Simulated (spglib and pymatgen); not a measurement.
# Cs3Ca2Cl7 in I4/mmm

```cif
data_Ca4Cl14Cs6
_chemical_formula_sum 'Cs6 Ca4 Cl14'
_space_group_name_H-M_alt 'I4/mmm'
_space_group_IT_number 139
_space_group_name_Hall '-I 4 2'
_cell_length_a 5.40394
_cell_length_b 5.40394
_cell_length_c 28.06246
_cell_angle_alpha 90.000
_cell_angle_beta 90.000
_cell_angle_gamma 90.000
loop_
_atom_site_label
_atom_site_type_symbol
_atom_site_symmetry_multiplicity
_atom_site_Wyckoff_symbol
_atom_site_fract_x
_atom_site_fract_y
_atom_site_fract_z
_atom_site_occupancy
Cs1 Cs 4 e 0.00000 0.00000 0.31705 1
Cs2 Cs 2 b 0.00000 0.00000 0.50000 1
Ca1 Ca 4 e 0.00000 0.00000 0.09756 1
Cl1 Cl 8 g 0.00000 0.50000 0.09513 1
Cl2 Cl 4 e 0.00000 0.00000 0.19393 1
Cl3 Cl 2 a 0.00000 0.00000 0.00000 1
```

**Question.** Describe the stacking of atomic layers parallel to (101) and the surface mesh of an ideal cut.

**Answer.** Surface mesh 5.404 Å × 14.542 Å, angle 100.7°, area 77.22 Å². The stacking repeats (up to a lateral shift) every 5.306 Å. Layers (atoms within 0.1 Å grouped), per mesh:

| layer | height (Å) | atoms | formal charge | gap to next (Å) |
|---|---|---|---|---|
| 1 | 0.00 | Cs | +1 | 0.47 |
| 2 | 0.47 | Cl | -1 | 0.50 |
| 3 | 0.97 | Cs | +1 | 0.50 |
| 4 | 1.48 | Cl | -1 | 0.47 |
| 5 | 1.94 | Cs | +1 | 0.65 |
| 6 | 2.59 | Cl | -1 | 0.52 |
| 7 | 3.11 | Ca Cl | +1 | 0.51 |
| 8 | 3.62 | Cl | -1 | 0.51 |
| 9 | 4.14 | Cl Ca | +1 | 0.52 |
| 10 | 4.65 | Cl | -1 | 0.65 |

With formal charges Cs +1, Ca +2, Cl -1: every repeat unit of whole layers carries a dipole, Tasker type III (polar); the ideal cut needs charge compensation.

Structure: Materials Project mp-1213703, relaxed with DFT. By spglib and pymatgen, symprec 0.01 Å.
